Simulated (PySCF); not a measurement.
FSi, SMILES [Si]F (connectivity only; charge and spin as stated), charge +1, multiplicity 1. Atoms are numbered in the order given.

```xyz
2

Si     0.0000     0.0000    -0.6036
F      0.0000     0.0000     0.9389
```
Charge +1, spin multiplicity 1.

Geometry: B3LYP-D3(BJ)/def2-TZVPD.

Computed with B3LYP-D3(BJ)/def2-TZVPD in PySCF.

Frequencies are harmonic and unscaled.

### Question
List the normal modes with their intensities. (An estimate is asked for; the answer gives what the named calculation found.)

### Answer

| mode | ν (cm⁻¹) | IR (km/mol) | Raman (Å⁴/amu) | depolarisation | moving atoms (share of kinetic energy) |
|---|---|---|---|---|---|
| 1 | 1018 | 132.4 | 7.7 | 0.31 | F 60 %, Si 40 % |
